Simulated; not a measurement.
# O on Al(100): change of the work function

How does O on the hollow site change the work function of Al(100) as the layer fills?

Calculated with an electronic-structure code; plane-wave DFT, PBE, built-in PAW.

This is a report of a sequence of runs, with most program output left out.

## Step 1: Set-up

The cell holds 4 atoms: 4 Al. Its edges and angles: a = 2.864 Å, b = 2.864 Å, c = 24.075 Å, α = 90.0°, β = 90.0°, γ = 90.0°. Vacuum lies along c.

## Step 2: The clean slab

The bare slab comes first, as the zero from which every change is counted. The two lowest layers are held at bulk places and the upper ones relax. The dipole correction removes the false field that a one-sided slab makes across the periodic vacuum, so each face gets a flat vacuum level of its own.

Contents of input.yaml:

```yaml
crystal:
  lattice:
    - [2.8637824638, 0.0, 0.0]
    - [0.0, 2.8637824638, 0.0]
    - [0.0, 0.0, 24.075]
  atoms:
    - { symbol: Al, position: [0.5, 0.5, 0.3738317757] }
    - { symbol: Al, position: [0.0, 0.0, 0.4579439252] }
    - { symbol: Al, position: [0.5, 0.5, 0.5420560748] }
    - { symbol: Al, position: [0.0, 0.0, 0.6261682243] }
kpoints:
  mp_grid: { grid: [10, 10, 1] }
hamiltonian:
  xc: pbe
scf:
  occupations: { method: fermi_dirac, width: 0.1 }
  convergence: { dr2_threshold: 1.0e-08 }
efield:
  axis: 3
  dipole_correction: true
  ramp_position: 0.97
  ramp_width: 0.06
relax:
  f_tol: 0.02
  max_steps: 60
  constraints: [{ sites: [0, 1] }]
output:
  write_potential: true
  write_density: true
  volumetric_format: npy
```

Command:

```bash
$ dft run input.yaml --threads 4 --pin off --max-ram 6144MiB --backend cpu --events-out ev --progress --plain --runs-dir out
```

Wall time 3.8 s (4 threads of Arm Neoverse V1, shared host); peak memory 0.38 GiB; 14 s of CPU time.

Step by step:

```csv
step,energy less that of the first step (eV),largest force component (eV/Å)
1,0.0000,0.1720
2,-0.0144,0.0623
3,-0.0170,0.0152
```

Forces are held to the 8 operations that the run works with; a distortion that breaks them can't arise in this run.

The atoms that moved most (Å):

| atom | dx | dy | dz | length |
| --- | --- | --- | --- | --- |
| Al4 | 0.000 | 0.000 | 0.131 | 0.131 |
| Al3 | 0.000 | 0.000 | 0.080 | 0.080 |

This step gave:

- energy at zero smearing: -2149.0063 eV
- work function, upper face: 4.315 eV
- dipole along the normal: 7.08e-4 e·Å

Running mean over 2.025 Å of the planar mean; the ramp of the sawtooth is left out. The electron's electrostatic potential energy less the Fermi level by z:

```csv
z (Å),electron's electrostatic potential energy less the Fermi level (eV)
3.0,4.33
3.5,4.33
4.0,4.33
4.5,4.33
5.0,4.33
5.5,4.31
6.0,4.27
6.5,4.10
7.0,3.54
7.5,1.92
8.0,-0.456
8.5,-2.75
9.0,-4.11
9.5,-4.47
10.0,-4.56
10.5,-4.61
11.0,-4.57
11.5,-4.38
12.0,-4.31
12.5,-4.32
13.0,-4.47
13.5,-4.44
14.0,-4.35
14.5,-4.29
15.0,-4.21
15.5,-3.45
16.0,-1.43
16.5,0.971
17.0,3.03
17.5,3.93
18.0,4.21
18.5,4.29
19.0,4.31
19.5,4.31
20.0,4.31
20.5,4.32
21.0,4.32
```

The relaxation took 3 steps and lowered the energy by 0.017 eV; the largest force on the free atoms ends at 0.015 eV/Å.

The work function of the upper face is 4.32 eV.

## Step 3: Adsorbate added, k-mesh 3×3×1, coverage 0.0625 ML

System of this step: Al64O (O/Al(100)). The cell holds 65 atoms: 64 Al and 1 O. Cell: a = 11.455 Å, b = 11.455 Å, c = 24.706 Å, α = 90.0°, β = 90.0°, γ = 90.0°. Vacuum lies along c.

The clean slab as it ended is repeated in the plane and the adsorbate is set on one face; the cell's size fixes the coverage, and the k-mesh shrinks with it to keep the sampling density about even. Adsorbate and upper layers relax, since the dipole depends on the height.

Contents of input.yaml:

```yaml
crystal:
  lattice:
    - [11.4551298552, 0.0, 0.0]
    - [0.0, 11.4551298552, 0.0]
    - [0.0, 0.0, 24.7060025487]
  atoms:
    - { symbol: Al, position: [0.125, 0.125, 0.364283942] }
    - { symbol: Al, position: [0.0, 0.0, 0.4462478289] }
    - { symbol: Al, position: [0.125, 0.125, 0.5314448237] }
    - { symbol: Al, position: [0.0, 0.0, 0.6154780612] }
    - { symbol: Al, position: [0.125, 0.375, 0.364283942] }
    - { symbol: Al, position: [0.0, 0.25, 0.4462478289] }
    - { symbol: Al, position: [0.125, 0.375, 0.5314448237] }
    - { symbol: Al, position: [0.0, 0.25, 0.6154780612] }
[... 53 atom lines left out ...]
    - { symbol: Al, position: [0.75, 0.75, 0.4462478289] }
    - { symbol: Al, position: [0.875, 0.875, 0.5314448237] }
    - { symbol: Al, position: [0.75, 0.75, 0.6154780612] }
    - { symbol: O, position: [0.125, 0.125, 0.635716058] }
kpoints:
  mp_grid: { grid: [3, 3, 1] }
hamiltonian:
  xc: pbe
scf:
  occupations: { method: fermi_dirac, width: 0.1 }
  convergence: { dr2_threshold: 1.0e-08 }
efield:
  axis: 3
  dipole_correction: true
  ramp_position: 0.97
  ramp_width: 0.06
relax:
  f_tol: 0.02
  max_steps: 60
  constraints:
    - { sites: [0, 1, 4, 5, 8, 9, 12, 13, 16, 17, 20, 21, 24, 25, 28, 29, 32, 33, 36, 37, 40, 41, 44, 45, 48, 49, 52, 53, 56, 57, 60, 61] }
output:
  bader: true
  write_potential: true
  write_density: true
  volumetric_format: npy
```

Elapsed: 7.1 min, on 4 threads; peak memory 5.2 GiB; 27 min of CPU time.

Relaxation path:

```
step  energy less that of the first step (eV)  largest force component (eV/Å)
   1                                   0.0000                          0.5495
   2                                  -0.2341                          0.4371
   3                                  -0.2923                          0.3274
   4                                  -0.3084                          0.0951
   5                                  -0.3095                          0.0027
```

The run keeps the 8 symmetry operations that it works with, so distortions that break them were not tested.

The atoms that moved most (Å):

```csv
atom,dx,dy,dz,length
Al3,0.000,0.000,-0.185,0.185
O65,0.000,0.000,0.161,0.161
Al44,-0.006,-0.006,-0.129,0.129
Al48,-0.006,0.006,-0.129,0.129
Al60,0.006,-0.006,-0.129,0.129
Al64,0.006,0.006,-0.129,0.129
Al36,-0.040,-0.003,-0.107,0.114
Al12,-0.003,-0.040,-0.107,0.114
```

Numbers from this step:

| Quantity | Value |
| --- | --- |
| energy at zero smearing | -34952.4998 eV |
| work function, upper face | 4.291 eV |
| work function, lower face | 4.316 eV |
| dipole along the normal | 0.01761 e·Å |
| step between the vacuum levels | -0.02429 eV |

Running mean over 2.025 Å of the planar mean; the ramp of the sawtooth is left out. Electron's electrostatic potential energy less the Fermi level against z:

```
z (Å)  electron's electrostatic potential energy less the Fermi level (eV)
    4                                                                 4.32
    5                                                                 4.31
    6                                                                 4.25
    7                                                                 3.52
    8                                                               -0.505
    9                                                                -4.16
   10                                                                -4.54
   11                                                                -4.56
   12                                                                -4.56
   13                                                                -4.52
   14                                                                -4.43
   15                                                                -4.43
   16                                                                -1.27
   17                                                                 3.18
   18                                                                 4.20
   19                                                                 4.28
   20                                                                 4.29
   21                                                                 4.29
```

The relaxation took 5 steps and lowered the energy by 0.31 eV; the largest force on the free atoms ends at 0.0027 eV/Å.

The covered face has 4.29 eV, -0.02 eV against the clean one; the bare back face has moved by -0.02 eV, a measure of how thin the slab is.

## Step 4: Adsorbate added, k-mesh 4×4×1, coverage 0.111 ML

System of this step: Al36O (O/Al(100)). The cell holds 37 atoms: 36 Al and 1 O. Cell: a = 8.591 Å, b = 8.591 Å, c = 24.706 Å, α = 90.0°, β = 90.0°, γ = 90.0°. Vacuum lies along c.

Another coverage, to see how the dipoles act on each other as their distance changes.

Contents of input.yaml:

```yaml
crystal:
  lattice:
    - [8.5913473914, 0.0, 0.0]
    - [0.0, 8.5913473914, 0.0]
    - [0.0, 0.0, 24.7060025487]
  atoms:
    - { symbol: Al, position: [0.1666666667, 0.1666666667, 0.364283942] }
    - { symbol: Al, position: [0.0, 0.0, 0.4462478289] }
    - { symbol: Al, position: [0.1666666667, 0.1666666667, 0.5314448237] }
    - { symbol: Al, position: [0.0, 0.0, 0.6154780612] }
    - { symbol: Al, position: [0.1666666667, 0.5, 0.364283942] }
    - { symbol: Al, position: [0.0, 0.3333333333, 0.4462478289] }
    - { symbol: Al, position: [0.1666666667, 0.5, 0.5314448237] }
    - { symbol: Al, position: [0.0, 0.3333333333, 0.6154780612] }
[... 25 atom lines left out ...]
    - { symbol: Al, position: [0.6666666667, 0.6666666667, 0.4462478289] }
    - { symbol: Al, position: [0.8333333333, 0.8333333333, 0.5314448237] }
    - { symbol: Al, position: [0.6666666667, 0.6666666667, 0.6154780612] }
    - { symbol: O, position: [0.1666666667, 0.1666666667, 0.635716058] }
kpoints:
  mp_grid: { grid: [4, 4, 1] }
hamiltonian:
  xc: pbe
scf:
  occupations: { method: fermi_dirac, width: 0.1 }
  convergence: { dr2_threshold: 1.0e-08 }
efield:
  axis: 3
  dipole_correction: true
  ramp_position: 0.97
  ramp_width: 0.06
relax:
  f_tol: 0.02
  max_steps: 60
  constraints:
    - { sites: [0, 1, 4, 5, 8, 9, 12, 13, 16, 17, 20, 21, 24, 25, 28, 29, 32, 33] }
output:
  bader: true
  write_potential: true
  write_density: true
  volumetric_format: npy
```

Elapsed: 3.6 min, on 4 threads; peak memory 3.3 GiB.

The steps of the relaxation:

```csv
step,energy less that of the first step (eV),largest force component (eV/Å)
1,0.0000,0.5499
2,-0.1485,0.4413
3,-0.2112,0.0739
4,-0.2148,0.1491
5,-0.2183,0.0040
```

Forces are held to the 8 operations that the run works with; a distortion that breaks them can't arise in this run.

The atoms that moved most (Å):

```
atom      dx      dy      dz  length
 Al3   0.000   0.000  -0.195   0.195
 O37   0.000   0.000   0.149   0.149
Al36   0.000   0.000  -0.124   0.124
Al20  -0.050  -0.050  -0.086   0.111
Al16  -0.050   0.050  -0.086   0.111
 Al8   0.050  -0.050  -0.086   0.111
 Al4   0.050   0.050  -0.086   0.111
Al19   0.001   0.001  -0.098   0.098
```

The relaxed structure:

```xyz
37
Lattice="8.5913 0.0000 0.0000 0.0000 8.5913 0.0000 0.0000 0.0000 24.7060" Properties=species:S:1:pos:R:3
Al    1.4319    1.4319    9.0000
Al    0.0000    0.0000   11.0250
Al    1.4319    1.4319   12.9350
Al    0.0495    0.0495   15.1197
Al    1.4319    4.2957    9.0000
Al    0.0000    2.8638   11.0250
Al    1.4319    4.2729   13.0965
Al    0.0495    2.8142   15.1197
Al    1.4319    7.1595    9.0000
Al    0.0000    5.7276   11.0250
Al    1.4319    7.1822   13.0965
Al   -0.0007    5.7276   15.1152
Al    4.2957    1.4319    9.0000
Al    2.8638    0.0000   11.0250
Al    4.2729    1.4319   13.0965
Al    2.8142    0.0495   15.1197
Al    4.2957    4.2957    9.0000
Al    2.8638    2.8638   11.0250
Al    4.2966    4.2966   13.0316
Al    2.8142    2.8142   15.1197
Al    4.2957    7.1595    9.0000
Al    2.8638    5.7276   11.0250
Al    4.2966    7.1585   13.0316
Al    2.8645    5.7276   15.1152
Al    7.1595    1.4319    9.0000
Al    5.7276    0.0000   11.0250
Al    7.1822    1.4319   13.0965
Al    5.7276   -0.0007   15.1152
Al    7.1595    4.2957    9.0000
Al    5.7276    2.8638   11.0250
Al    7.1585    4.2966   13.0316
Al    5.7276    2.8645   15.1152
Al    7.1595    7.1595    9.0000
Al    5.7276    5.7276   11.0250
Al    7.1585    7.1585   13.0316
Al    5.7276    5.7276   15.0815
O     1.4319    1.4319   15.8551
```

This step gave:

* energy at zero smearing: -19909.2113 eV
* work function, upper face: 4.286 eV
* work function, lower face: 4.323 eV
* dipole along the normal: 0.01503 e·Å
* step between the vacuum levels: -0.03684 eV

The relaxation took 5 steps and lowered the energy by 0.22 eV; the largest force on the free atoms ends at 0.0040 eV/Å.

The covered face has 4.29 eV, -0.03 eV against the clean one; the bare back face has moved by -0.01 eV, a measure of how thin the slab is.

## Step 5: The covered slab, k-mesh 5×5×1, coverage 0.25 ML

System of this step: Al16O (O/Al(100)). The cell holds 17 atoms: 16 Al and 1 O. Its edges and angles: a = 5.728 Å, b = 5.728 Å, c = 24.706 Å, α = 90.0°, β = 90.0°, γ = 90.0°. Vacuum lies along c.

Contents of input.yaml:

```yaml
crystal:
  lattice:
    - [5.7275649276, 0.0, 0.0]
    - [0.0, 5.7275649276, 0.0]
    - [0.0, 0.0, 24.7060025487]
  atoms:
    - { symbol: Al, position: [0.25, 0.25, 0.364283942] }
    - { symbol: Al, position: [0.0, 0.0, 0.4462478289] }
    - { symbol: Al, position: [0.25, 0.25, 0.5314448237] }
    - { symbol: Al, position: [0.0, 0.0, 0.6154780612] }
    - { symbol: Al, position: [0.25, 0.75, 0.364283942] }
    - { symbol: Al, position: [0.0, 0.5, 0.4462478289] }
    - { symbol: Al, position: [0.25, 0.75, 0.5314448237] }
    - { symbol: Al, position: [0.0, 0.5, 0.6154780612] }
    - { symbol: Al, position: [0.75, 0.25, 0.364283942] }
    - { symbol: Al, position: [0.5, 0.0, 0.4462478289] }
    - { symbol: Al, position: [0.75, 0.25, 0.5314448237] }
    - { symbol: Al, position: [0.5, 0.0, 0.6154780612] }
    - { symbol: Al, position: [0.75, 0.75, 0.364283942] }
    - { symbol: Al, position: [0.5, 0.5, 0.4462478289] }
    - { symbol: Al, position: [0.75, 0.75, 0.5314448237] }
    - { symbol: Al, position: [0.5, 0.5, 0.6154780612] }
    - { symbol: O, position: [0.25, 0.25, 0.635716058] }
kpoints:
  mp_grid: { grid: [5, 5, 1] }
hamiltonian:
  xc: pbe
scf:
  occupations: { method: fermi_dirac, width: 0.1 }
  convergence: { dr2_threshold: 1.0e-08 }
efield:
  axis: 3
  dipole_correction: true
  ramp_position: 0.97
  ramp_width: 0.06
relax:
  f_tol: 0.02
  max_steps: 60
  constraints: [{ sites: [0, 1, 4, 5, 8, 9, 12, 13] }]
output:
  bader: true
  dos: { projected: true, e_range: [-8, 4] }
  write_potential: true
  write_density: true
  volumetric_format: npy
  elf: true
```

Elapsed: 70 s, on 4 threads; peak memory 1.1 GiB; 4.5 min of CPU time.

Step by step:

```
step  energy less that of the first step (eV)  largest force component (eV/Å)
   1                                   0.0000                          0.5128
   2                                  -0.0838                          0.3684
   3                                  -0.1214                          0.1230
   4                                  -0.1248                          0.0723
   5                                  -0.1280                          0.0098
```

Forces are held to the 8 operations that the run works with; a distortion that breaks them can't arise in this run.

The atoms that moved most (Å):

```csv
atom,dx,dy,dz,length
O17,0.000,0.000,0.254,0.254
Al7,0.000,0.000,0.129,0.129
Al11,0.000,0.000,0.129,0.129
Al16,-0.032,-0.032,0.081,0.092
Al12,-0.032,0.032,0.081,0.092
Al8,0.032,-0.032,0.081,0.092
Al4,0.032,0.032,0.081,0.092
Al3,0.000,0.000,-0.087,0.087
```

The relaxed structure:

```xyz
17
Lattice="5.7276 0.0000 0.0000 0.0000 5.7276 0.0000 0.0000 0.0000 24.7060" Properties=species:S:1:pos:R:3
Al    1.4319    1.4319    9.0000
Al    0.0000    0.0000   11.0250
Al    1.4319    1.4319   13.0427
Al    0.0317    0.0317   15.2868
Al    1.4319    4.2957    9.0000
Al    0.0000    2.8638   11.0250
Al    1.4319    4.2957   13.2585
Al    0.0317    2.8321   15.2868
Al    4.2957    1.4319    9.0000
Al    2.8638    0.0000   11.0250
Al    4.2957    1.4319   13.2585
Al    2.8321    0.0317   15.2868
Al    4.2957    4.2957    9.0000
Al    2.8638    2.8638   11.0250
Al    4.2957    4.2957   13.0911
Al    2.8321    2.8321   15.2868
O     1.4319    1.4319   15.9601
```

The relaxation took 5 steps and lowered the energy by 0.13 eV; the largest force on the free atoms ends at 0.0098 eV/Å.

By hand: a sheet of dipoles makes a step −p/(ε₀A) in the electron's potential. With e/ε₀ = 180.95 V·Å, p = 0.01523 e·Å and A = 32.80 Å², that is −180.95 × (0.01523) / 32.80 = -0.084 eV, and the two vacuum levels of the run differ by -0.084 eV.

The covered face has 4.28 eV, -0.03 eV against the clean one; the bare back face has moved by +0.04 eV, a measure of how thin the slab is.

## Step 6: Adsorbate added, k-mesh 5×5×1, coverage 0.5 ML

System of this step: Al8O (O/Al(100)). The cell holds 18 atoms: 16 Al and 2 O. Cell: a = 5.728 Å, b = 5.728 Å, c = 24.706 Å, α = 90.0°, β = 90.0°, γ = 90.0°. Vacuum lies along c.

input.yaml, as its differences from that of step 5:

```diff
@@ -23,2 +23,3 @@
     - { symbol: O, position: [0.25, 0.25, 0.635716058] }
+    - { symbol: O, position: [0.75, 0.75, 0.635716058] }
 kpoints:
@@ -45,2 +46 @@
   volumetric_format: npy
-  elf: true
```

It took 70 s on 4 threads; peak memory 1.2 GiB.

Relaxation path:

| step | energy less that of the first step (eV) | largest force component (eV/Å) |
| --- | --- | --- |
| 1 | 0.0000 | 0.8286 |
| 2 | -0.2737 | 0.6306 |
| 3 | -0.3702 | 0.2556 |
| 4 | -0.3941 | 0.0591 |
| 5 | -0.3948 | 0.0093 |

Forces are held to the 16 operations that the run works with; a distortion that breaks them can't arise in this run.

The atoms that moved most (Å):

```csv
atom,dx,dy,dz,length
O18,0.000,0.000,0.303,0.303
O17,0.000,0.000,0.303,0.303
Al7,0.000,0.000,0.238,0.238
Al11,0.000,0.000,0.238,0.238
Al12,0.000,0.000,0.114,0.114
Al16,0.000,0.000,0.114,0.114
Al8,0.000,0.000,0.114,0.114
Al4,0.000,0.000,0.114,0.114
```

The relaxed structure:

```xyz
18
Lattice="5.7276 0.0000 0.0000 0.0000 5.7276 0.0000 0.0000 0.0000 24.7060" Properties=species:S:1:pos:R:3
Al    1.4319    1.4319    9.0000
Al    0.0000    0.0000   11.0250
Al    1.4319    1.4319   13.0319
Al    0.0000    0.0000   15.3199
Al    1.4319    4.2957    9.0000
Al    0.0000    2.8638   11.0250
Al    1.4319    4.2957   13.3678
Al    0.0000    2.8638   15.3199
Al    4.2957    1.4319    9.0000
Al    2.8638    0.0000   11.0250
Al    4.2957    1.4319   13.3678
Al    2.8638    0.0000   15.3199
Al    4.2957    4.2957    9.0000
Al    2.8638    2.8638   11.0250
Al    4.2957    4.2957   13.0319
Al    2.8638    2.8638   15.3199
O     1.4319    1.4319   16.0095
O     4.2957    4.2957   16.0095
```

The relaxation took 5 steps and lowered the energy by 0.39 eV; the largest force on the free atoms ends at 0.0093 eV/Å.

The covered face has 4.22 eV, -0.09 eV against the clean one; the bare back face has moved by +0.11 eV, a measure of how thin the slab is.

## Step 7: The covered slab, k-mesh 10×10×1, coverage 1 ML

System of this step: Al4O (O/Al(100)). The cell holds 5 atoms: 4 Al and 1 O. Cell: a = 2.864 Å, b = 2.864 Å, c = 24.706 Å, α = 90.0°, β = 90.0°, γ = 90.0°. Vacuum lies along c.

input.yaml, the sections that differ from step 6:

```yaml
crystal:
  lattice:
    - [2.8637824638, 0.0, 0.0]
    - [0.0, 2.8637824638, 0.0]
    - [0.0, 0.0, 24.7060025487]
  atoms:
    - { symbol: Al, position: [0.5, 0.5, 0.364283942] }
    - { symbol: Al, position: [0.0, 0.0, 0.4462478289] }
    - { symbol: Al, position: [0.5, 0.5, 0.5314448237] }
    - { symbol: Al, position: [0.0, 0.0, 0.6154780612] }
    - { symbol: O, position: [0.5, 0.5, 0.635716058] }
kpoints:
  mp_grid: { grid: [10, 10, 1] }
relax:
  f_tol: 0.02
  max_steps: 60
  constraints: [{ sites: [0, 1] }]
output:
  bader: true
  write_potential: true
  write_density: true
  volumetric_format: npy
# hamiltonian, scf, efield: as in step 6
```

The job ended after 14 s (4 threads; peak memory 0.41 GiB; 53 s of CPU time).

Running mean over 2.025 Å of the planar mean; the ramp of the sawtooth is left out. Table of electron's electrostatic potential energy less the Fermi level by z:

| z (Å) | electron's electrostatic potential energy less the Fermi level (eV) |
| --- | --- |
| 3.5 | 4.34 |
| 4.0 | 4.34 |
| 4.5 | 4.34 |
| 5.0 | 4.34 |
| 5.5 | 4.32 |
| 6.0 | 4.28 |
| 6.5 | 4.11 |
| 7.0 | 3.56 |
| 7.5 | 1.94 |
| 8.0 | -0.454 |
| 8.5 | -2.77 |
| 9.0 | -4.15 |
| 9.5 | -4.50 |
| 10.0 | -4.59 |
| 10.5 | -4.62 |
| 11.0 | -4.56 |
| 11.5 | -4.35 |
| 12.0 | -4.26 |
| 12.5 | -4.24 |
| 13.0 | -4.30 |
| 13.5 | -3.99 |
| 14.0 | -3.76 |
| 14.5 | -4.30 |
| 15.0 | -6.45 |
| 15.5 | -8.18 |
| 16.0 | -6.88 |
| 16.5 | -4.15 |
| 17.0 | -0.148 |
| 17.5 | 2.86 |
| 18.0 | 3.62 |
| 18.5 | 3.76 |
| 19.0 | 3.80 |
| 19.5 | 3.80 |
| 20.0 | 3.81 |
| 20.5 | 3.81 |
| 21.0 | 3.81 |
| 21.5 | 3.81 |

The relaxation took 4 steps and lowered the energy by 0.089 eV; the largest force on the free atoms ends at 0.0055 eV/Å.

The covered face has 3.81 eV, -0.51 eV against the clean one; the bare back face has moved by +0.01 eV, a measure of how thin the slab is.

(Part 1 of 2 ends here.)

[Logs are printed without paths, hosts, clocks, repeated set-up lines and the standing remarks that a program may print on its own settings, such as how far it seeks lower states.]

[Hosts, paths, dates, database ids (printed as entryN), source tags and the programs' standing remarks are cut or masked in the printed files.]

[Maps of the electrostatic potential energy from the program leave out the sawtooth potential of an applied field or a dipole correction, so their vacuum need not be flat; planar profiles and work functions include it.]
